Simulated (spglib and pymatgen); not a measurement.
Space group F-43m (No. 216); a = b = c = 5.768 Å, α = β = γ = 90.00°

```
atom  site  symmetry       x       y       z
----  ----  --------  ------  ------  ------
Be      4c      -43m  0.2500  0.2500  0.2500
Be     16e       .3m  0.6256  0.6256  0.6256
Co      4a      -43m  0.0000  0.0000  0.0000
```

### Question
Decompose the zone-centre vibrations into irreducible representations and say which are IR or Raman active.

### Answer
Point group -43m, 6 atoms in the primitive cell, 18 modes. Γ = A1 + E + T1 + 4T2. Acoustic: T2. IR active: 3T2. Raman active: A1 + E + 3T2. Silent: T1. (Labels as in phonopy's character tables, standard setting.)

Coordinates from mp-1071690 of the Materials Project (computed, not measured). Analysis: spglib and pymatgen, 0.01 Å.
